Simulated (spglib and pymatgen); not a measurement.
# Zr₃S₄ in Cmmm

Space group Cmmm (No. 65); a = 7.345 Å, b = 10.204 Å, c = 3.673 Å, α = β = γ = 90.00°

```json
[
 {"atom": "Zr", "site": "4f", "symmetry": "..2/m", "x": "0.2500", "y": "0.2500", "z": "0.5000"},
 {"atom": "Zr", "site": "2a", "symmetry": "mmm", "x": "0.0000", "y": "0.0000", "z": "0.0000"},
 {"atom": "S", "site": "4h", "symmetry": "2mm", "x": "0.2469", "y": "0.5000", "z": "0.5000"},
 {"atom": "S", "site": "4i", "symmetry": "m2m", "x": "0.0000", "y": "0.2601", "z": "0.0000"}
]
```

Question: Describe the stacking of atomic layers parallel to (001) and the surface mesh of an ideal cut.

Answer: Surface mesh 6.286 Å × 6.286 Å, angle 108.5°, area 37.47 Å². The stacking repeats (up to a lateral shift) every 3.673 Å. Layers (atoms within 0.1 Å grouped), per mesh:

```
layer  height (Å)   atoms  gap to next (Å)
-----  ----------  ------  ---------------
1            0.00  S2 Zr2             1.84
2            1.84   S2 Zr             1.84
```

Structure: Materials Project mp-1215543, relaxed with DFT. Worked out with spglib and pymatgen to 0.01 Å.
